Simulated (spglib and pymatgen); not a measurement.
Simulated powder pattern, Fe Kα, λ = 1.93735 Å (kinematic, ideal powder, no thermal factors, no anomalous dispersion; the 14 strongest lines at most, above 1 %, up to 2θ = 90°):

```
2θ (°)  I/Imax (%)
------  ----------
50.58          100
59.11           52
88.47           32
```

Question: Pick the candidate that matches the pattern.
(A) V6Si5, Ibam (No. 72), a = 7.4475 Å, b = 15.8334 Å, c = 4.8021 Å, α = β = γ = 90.00°
(B) VH, Fm-3m (No. 225), a = b = c = 3.9275 Å, α = β = γ = 90.00°
(C) BeH2, Ibam (No. 72), a = 4.1016 Å, b = 8.9605 Å, c = 7.6358 Å, α = β = γ = 90.00°
(D) V2O5, C2/c (No. 15), a = 12.0512 Å, b = 4.7243 Å, c = 5.3924 Å, α = γ = 90.00°, β = 103.65°

Answer: B, VH, Fm-3m (No. 225), a = b = c = 3.9275 Å, α = β = γ = 90.00°

Other candidates: V6Si5, DFT-relaxed, Materials Project mp-976; BeH2, DFT-relaxed, Materials Project mp-768203; V2O5, DFT-relaxed, Materials Project mp-542844.

Coordinates from mp-1002114 of the Materials Project (computed, not measured). Worked out with spglib and pymatgen to 0.01 Å.
